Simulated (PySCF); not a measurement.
Gas-phase reaction: Se(CH3)2 + 2 C5H8 (cyclic) ⇌ H2Se + 4 C3H5 (allyl)

Energies from PySCF, thermal terms from the rigid-rotor harmonic-oscillator model, ideal gas at 1 bar. S°(298 K) at PBE0/def2-TZVP differs from the NASA 1993 table for C3H5 (allyl) (-17 J/mol/K); whether the harmonic model or the table's entry is off was not settled. † marks an energy on the PBE0/def2-TZVP geometry and frequencies; other levels use their own. CCSD(T) freezes the core. 6-31G* has spherical d functions here. Open shells (unrestricted): C3H5 (allyl) (multiplicity 2); the rest are closed-shell singlets. B3LYP is the form with VWN-RPA correlation. Se: all electrons, no relativistic terms. CCSD(T) isn't extrapolated to the basis-set limit. The harmonic model lacks anharmonicity and excited electronic states, which grow with temperature; levels with a mode under 35 cm⁻¹ are left out. Internal rotation in Se(CH3)2 is treated as a harmonic vibration of one conformer, which makes the entropy rough. Warning, spin contamination: C3H5 (allyl) (CCSD(T)/def2-SVP†, HF/6-31G*, HF/def2-TZVP†).

ΔH° and ΔS° at 298 K: B3LYP/6-31G* 570 kJ, 369 J/K; CCSD(T)/def2-SVP† 611 kJ, 371 J/K; HF/6-31G* 305 kJ, 375 J/K; HF/def2-TZVP† 285 kJ, 371 J/K.

Task: With the heat capacities included, give log10 K (1 bar) at 800, 1200, 1400, 1800, 2000 K from B3LYP/6-31G*, CCSD(T)/def2-SVP†, HF/6-31G*, HF/def2-TZVP†.

Result: 
| T (K) | B3LYP/6-31G* | CCSD(T)/def2-SVP† | HF/6-31G* | HF/def2-TZVP† |
|---|---|---|---|---|
| 800 | -17.4 | -19.9 | 0.6 | 1.4 |
| 1200 | -4.7 | -6.4 | 7.6 | 7.8 |
| 1400 | -1.1 | -2.6 | 9.6 | 9.6 |
| 1800 | 3.6 | 2.4 | 12.2 | 11.9 |
| 2000 | 5.2 | 4.2 | 13.1 | 12.7 |
